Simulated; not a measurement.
## CsPbI2Br (P4/mmm): a many-body input that goes wrong, and its mend

A first try at the lowest exciton of CsPbI2Br (P4/mmm), what the program said, and an input that works.

Method: Bethe-Salpeter equation with static RPA screening on PBE, plane waves, PAW; PAW set soft_1.

### Step 1. The starting structure

Symmetry: P4/mmm, No. 123, tetragonal system. Conventional cell: a = 6.375 Å, b = 6.375 Å, c = 5.962 Å, α = 90.00°, β = 90.00°, γ = 90.00°. Cs has 8 I at 4.36 Å and 4 Br at 4.51 Å nearest. Nearest to Pb lie 2 Br at 2.98 Å and 4 I at 3.19 Å. I has 2 Pb at 3.19 Å and 4 Cs at 4.36 Å nearest. Br has 2 Pb at 2.98 Å and 4 Cs at 4.51 Å nearest. Farther neighbours and most contacts between anions are not listed.

Structure file:

```cif
data_structure
_symmetry_space_group_name_H-M 'P 1'
_symmetry_Int_Tables_number 1
_cell_length_a 6.3753
_cell_length_b 6.3753
_cell_length_c 5.9622
_cell_angle_alpha 90.000
_cell_angle_beta 90.000
_cell_angle_gamma 90.000
_cell_volume 242.33
loop_
_atom_site_label
_atom_site_type_symbol
_atom_site_fract_x
_atom_site_fract_y
_atom_site_fract_z
_atom_site_occupancy
Cs1 Cs 0.50000 0.50000 0.50000 1
Pb2 Pb 0.00000 0.00000 0.00000 1
I3 I 0.00000 0.50000 0.00000 1
I4 I 0.50000 0.00000 0.00000 1
Br5 Br 0.00000 0.00000 0.50000 1
```

The cell and positions are those that the Materials Project relaxed with its own functionals (PBE, PBE+U or r2SCAN), kept fixed. Spin-orbit coupling is left out unless a step names it. The default PAW set here is soft_1. Its files were made with PBE.

### Step 2. First try

File input.yaml:

```yaml
crystal:
  lattice:
    - [6.375296, 0.0, 0.0]
    - [0.0, 6.375296, 0.0]
    - [0.0, 0.0, 5.96222]
  atoms:
    - { symbol: Cs, position: [0.5, 0.5, 0.5] }
    - { symbol: Pb, position: [0.0, 0.0, 0.0] }
    - { symbol: I, position: [0.0, 0.5, 0.0] }
    - { symbol: I, position: [0.5, 0.0, 0.0] }
    - { symbol: Br, position: [0.0, 0.0, 0.5] }
kpoints:
  mp_grid: { grid: [2, 2, 2] }
hamiltonian:
  xc: pbe
  pseudopotentials: { kind: paw, paw: { folder: soft_1 } }
scf:
  occupations: { method: fixed }
gw:
  n_empty_bands: 255
  ecut_chi: 60
  qp_bands: [v2, c2]
  qp_kpoints: band_edges
  screening: { model: contour_deformation }
  q_mesh: [1, 1, 1]
  bse: { transition_bands: [v2, c2] }
```

Command:

```bash
$ dft run input.yaml --threads 2 --pin off --max-ram 92160MiB --backend cpu --events-out ev --progress --plain --runs-dir out
```

Numbers of over 12 decimals in the logs are rounded to 6 here.

Output:

```text
Error: inconsistent input (gw.bse, gw.q_mesh): the BSE direct kernel pairs every (k, k′) transition, so its q = k − k′ transfer set is the full k-mesh — a coarser gw.q_mesh cannot host it; drop q_mesh (the screening then runs on the k-mesh) or drop the bse: block
```

The job ended after 0.05 s (2 threads of AMD EPYC 7R13 (Zen 3), shared host; peak memory 0.038 GiB).

**Diagnosis.**

The run ended with an error.

The program's message: “Error: inconsistent input (gw.bse, gw.q_mesh): the BSE direct kernel pairs every (k, k′) transition, so its q = k − k′ transfer set is the full k-mesh — a coarser gw.q_mesh cannot host it; drop q_mesh …”

The fault: q mesh beside excitons. The electron-hole kernel needs every transfer of the k mesh.

### Step 3. A better input

Optical absorption needs the electron-hole interaction, solved here in a basis of vertical transitions on the mesh. The screening is rebuilt for this mesh, statically, with 393 empty bands and 150 eV, which need not match the G0W0 run that gave the shift.

input.yaml, the sections that differ from step 2:

```yaml
kpoints:
  mp_grid: { grid: [4, 4, 4] }
gw:
  n_empty_bands: 393
  ecut_chi: 150
  qp_bands: [v1, c1]
  qp_kpoints: []
  bse:
    transition_bands: [v9, c5]
    qp_source: scissors
    spin: both
    broadening: 0.15
    e_max: 8
    de: 0.05
    n_excitons: 12
    scissors: 0.965
# crystal, hamiltonian, scf: as in step 2
```

Command:

```bash
$ dft run input.yaml --threads 2 --pin off --max-ram 92160MiB --backend cuda --events-out ev --progress --plain --runs-dir out --devices 1 --max-vram 13GiB
```

Output:

```text
GPUs: using 1 of 1 available (devices: 1).
[...]
device memory: the entry about to start is reckoned to put 2.0 GiB on a device that reports 63.0 GiB free (of which the cap on the GPU budget leaves the run 13.0 GiB)
GPU FFT provider: cuFFT
GPU libraries: cuBLAS 13.8.2, cuFFT 12.4.0, cuSOLVER 12.3.4
Crystal: 5 atoms, lattice volume = 242.331 Å³
Basis set: ecut = 420 eV, 4695 PW (Γ)
Bands: 39, of which v1, the nominal top of the filled ones, is band 32 counted from 1 (31 counted from 0)
Symmetry: 16 space group operations
[...]
k-points: 18 of 64
[...]
GPU buffer pool allocated for 81000 grid points (all kernels)
GPU transforms: local potential and band sums: pruned to the plane-wave sphere, on 45×45×40
[...]
SCF iter   1: F=—  HF=-35395.667878 eV  |F-HF|=—  |Δ(HF+E_count)|=         —  Δρ=1.89e-2  dr2=2.42e0  ethr=3.10e-3  ⟨swp⟩=5.5  Hψ=2572  notcnv=0  defer=73
[...]
no quasiparticle row is asked (gw.qp_kpoints: []): no self-energy is formed
--- BSE, the full Hamiltonian: transition bands 24..37 (1-based), QP source scissors Δ = 0.9650 eV, η = 0.1500 eV ---
  direct gap over the transition bands E_g = 2.4352 eV
  independent-particle ε₂ (isotropic): the first peak in photon energy that reaches 0.5 of the largest value on the photon grid stands at 3.1000 eV
  singlet: D = 2916 transitions (at most N_k N_v N_c = 64·9·6), matrices of 8.60 MB by symmetry, their asymmetry as assembled 6.17e-18
    solver: dense (2916 poles)
    ε₂ (isotropic): the first peak in photon energy that reaches 0.5 of the largest value on the photon grid stands at 2.2000 eV
    lowest excitons Ω (binding E_g − Ω): Ω1 = 2.1728 eV (0.2624 eV) Ω2 = 2.1728 eV (0.2624 eV) Ω3 = 2.3573 eV (0.0779 eV)
  triplet (exchange-off; dark — its exciton energies are the physical product): D = 2916 transitions (at most N_k N_v N_c = 64·9·6), matrices of 8.60 MB by symmetry, their asymmetry as assembled 6.26e-18
    solver: dense (2916 poles)
[...]
[key lines of the parts left out:]
SCF converged after 8 iterations
Free energy (F): -35394.494324 eV
Fermi energy:    3.690427 eV
```

Elapsed: 75 s, on 1 × NVIDIA H100 80GB HBM3 (shared by 6 runs) with 2 threads; peak memory 3.2 GiB; 2 min of CPU time.

Numbers from this step:

```yaml
rpa_eps_infinity_on_this_mesh_eigenvalues: 5.170, 6.850, 6.850
lowest_singlet_exciton: 2.173 eV
binding_of_the_lowest_state_below_the_direct_gap: 0.2624 eV
first_strong_exciton_over_a_fiftieth_of_the_strongest_listed: 2.173 eV
direct_gap_of_the_transition_levels: 2.435 eV
transitions_in_the_window: 2916
lowest_triplet_exciton: 2.145 eV
triplet_binding: 0.2904 eV
```

The binding is 0.99 times the screened Coulomb term of one mesh cell (0.27 eV), so it is not shown settled.

The lowest singlet stands at 2.173 eV, 0.262 eV under the least direct gap on its mesh.

### Step 4. Results

```json
{"first try": "refused after 0.05 s", "better run": "lowest singlet 2.17 eV (4×4×4 mesh, bands v9 to c5, scissors 0.965 eV, screening to 150 eV, broadening 0.15 eV)"}
```

Without the fault the step runs. The lowest singlet lies at 2.173 eV, 0.262 eV below the direct gap of 2.435 eV and is bright. Where an edge is built on 6p states of lead, bismuth or thallium, scalar-relativistic gaps usually stand too wide, by a few tenths to over one eV. The many-body steps are scalar-relativistic: spin-orbit coupling is not in them.

[Paths, hosts, dates, memory and timing lines, banners, echoed tables and standing remarks are left out of the program output.]

[Logs are printed without paths, hosts, clocks, repeated set-up lines and the standing remarks that a program may print on its own settings, such as how far it seeks lower states.]

[Runs of the session that timed out or met a known fault of the program may be left out.]

[Cells called generated may have been cut or substituted from an entry of the Crystallography Open Database or the Materials Project.]

[Hosts, paths, dates, database ids (printed as entryN), source tags and the programs' standing remarks are cut or masked in the printed files.]
